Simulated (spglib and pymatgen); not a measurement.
## Li(PrGe3)2 in Cmmm

Space group Cmmm (No. 65); a = 4.1483 Å, b = 21.6457 Å, c = 4.2979 Å, α = 90.00°, β = 90.00°, γ = 90.00°

```json
[
 {"atom": "Li", "site": "2a", "symmetry": "mmm", "x": "0.0000", "y": "0.0000", "z": "0.0000"},
 {"atom": "Pr", "site": "4i", "symmetry": "m2m", "x": "0.0000", "y": "0.1664", "z": "0.0000"},
 {"atom": "Ge", "site": "4j", "symmetry": "m2m", "x": "0.5000", "y": "0.2128", "z": "0.5000"},
 {"atom": "Ge", "site": "4i", "symmetry": "m2m", "x": "0.0000", "y": "0.4388", "z": "0.0000"},
 {"atom": "Ge", "site": "4j", "symmetry": "m2m", "x": "0.5000", "y": "0.4387", "z": "0.5000"}
]
```

Question: List all atoms of the conventional cell.

Answer: 18 atoms, in fractional coordinates:

| atom | x | y | z |
|---|---|---|---|
| Li | 0.0000 | 0.0000 | 0.0000 |
| Li | 0.5000 | 0.5000 | 0.0000 |
| Pr | 0.0000 | 0.1664 | 0.0000 |
| Pr | 0.0000 | 0.8336 | 0.0000 |
| Pr | 0.5000 | 0.3336 | 0.0000 |
| Pr | 0.5000 | 0.6664 | 0.0000 |
| Ge | 0.0000 | 0.2872 | 0.5000 |
| Ge | 0.0000 | 0.7128 | 0.5000 |
| Ge | 0.5000 | 0.2128 | 0.5000 |
| Ge | 0.5000 | 0.7872 | 0.5000 |
| Ge | 0.0000 | 0.4388 | 0.0000 |
| Ge | 0.0000 | 0.5612 | 0.0000 |
| Ge | 0.5000 | 0.0612 | 0.0000 |
| Ge | 0.5000 | 0.9388 | 0.0000 |
| Ge | 0.0000 | 0.0613 | 0.5000 |
| Ge | 0.0000 | 0.9387 | 0.5000 |
| Ge | 0.5000 | 0.4387 | 0.5000 |
| Ge | 0.5000 | 0.5613 | 0.5000 |

Coordinates from mp-4960 of the Materials Project (computed, not measured). Analysis: spglib and pymatgen, 0.01 Å.
